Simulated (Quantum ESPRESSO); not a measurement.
Quadrupole interaction in SrCaH₃I (changed cell)

```xyz
6
Lattice="4.1261 0.0000 0.0000 -2.0631 3.5733 0.0000 0.0000 0.0000 7.5139" Properties=species:S:1:pos:R:3 pbc="T T T"
Ca     2.0631     1.1911     5.0444
Sr     0.0000     2.3822     2.4120
H      0.0000     0.0000     3.7747
H      2.0631     1.1911     2.7717
H      0.0000     2.3822     4.8678
I      0.0000     0.0000    -0.0861
```
The cell was made here from a computed Materials Project entry: one of 2 Sr replaced by Ca, cell and atoms relaxed (PBE without dispersion, pw.x of a modified build of Quantum ESPRESSO, symmetry kept). The parent is Sr2H3I in P-3m1; whether this form has been observed was not checked. The swapped cell is a model, not a known phase. Stability against distortions was not tested.

Computed: field gradients by PBE PAW (JTH datasets; density from pw.x of Quantum ESPRESSO, gradients reconstructed from it by a script), 30 Ha, k-mesh 6×6×3 through Γ.

| site | site symmetry | Vzz (10²¹ V/m²) | η_Q | ∣C_Q∣ (MHz) |
|---|---|---|---|---|
| Ca (atom 1) | 3m | 0.79 | 0.00 | 0.78 (⁴³Ca) |
| Sr (atom 2) | 3m | 3.05 | 0.00 | 22.5 (⁸⁷Sr) |
| H1 (atom 3) | 3m | under 0.2 | – | under 0.013 (²H) |
| H2 (atom 4) | 3m | under 0.2 | – | under 0.013 (²H) |
| H3 (atom 5) | 3m | under 0.2 | – | under 0.013 (²H) |
| I (atom 6) | 3m | 13.50 | 0.00 | 227 (¹²⁷I) |

Quadrupole moments taken as inputs (sizes, barn, from the tables of PySCF and pymatgen): ⁴³Ca 0.0408, ⁸⁷Sr 0.305, ²H 0.00286, ¹²⁷I 0.696.

Convention: |Vzz| is the largest principal value, η_Q = (Vxx − Vyy)/Vzz, |C_Q| = |eQVzz/h|. Cores are frozen. Ca, Sr, I had no test against all-electron runs. Spin–orbit coupling is left out, a limit on I. Static lattice: thermal averaging is not included.
